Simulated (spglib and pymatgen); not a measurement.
**Dy$_{2}$(B$_{2}$Rh$_{3}$)$_{3}$ in P6/mmm**

Space group P6/mmm (No. 191); a = 5.565 Å, b = 5.565 Å, c = 8.526 Å, α = 90.00°, β = 90.00°, γ = 120.00°

```json
[
 {"atom": "Dy", "site": "2e", "symmetry": "6mm", "x": "0.0000", "y": "0.0000", "z": "0.2939"},
 {"atom": "B", "site": "2c", "symmetry": "-6m2", "x": "0.3333", "y": "0.6667", "z": "0.0000"},
 {"atom": "B", "site": "4h", "symmetry": "3m.", "x": "0.3333", "y": "0.6667", "z": "0.3325"},
 {"atom": "Rh", "site": "6i", "symmetry": "2mm", "x": "0.5000", "y": "0.5000", "z": "0.1642"},
 {"atom": "Rh", "site": "3g", "symmetry": "mmm", "x": "0.5000", "y": "0.5000", "z": "0.5000"}
]
```

In the conventional cell, repeated periodically, the Rh atom at (0.5000, 0.5000, 0.5000) of the first cell is removed; no atom relaxes.

Question: What space group results, and how do the sites split?

Answer: Orthorhombic, point group mmm (order 8, from 24), Pearson symbol oS32. (No energy is implied.) Sites in one of the equivalent settings:

Space group Cmmm (No. 65); a = 5.565 Å, b = 9.639 Å, c = 8.526 Å, α = β = γ = 90.00°

| atom | site | symmetry | x | y | z |
|---|---|---|---|---|---|
| Dy | 4k | mm2 | 0.0000 | 0.0000 | 0.2939 |
| B | 4i | m2m | 0.0000 | 0.3333 | 0.0000 |
| B | 8n | m.. | 0.0000 | 0.3333 | 0.3325 |
| Rh | 8m | ..2 | 0.2500 | 0.2500 | 0.1642 |
| Rh | 4l | mm2 | 0.0000 | 0.5000 | 0.1642 |
| Rh | 4f | ..2/m | 0.2500 | 0.2500 | 0.5000 |

Structure: Materials Project mp-1225361, relaxed with DFT. By spglib and pymatgen, symprec 0.01 Å.
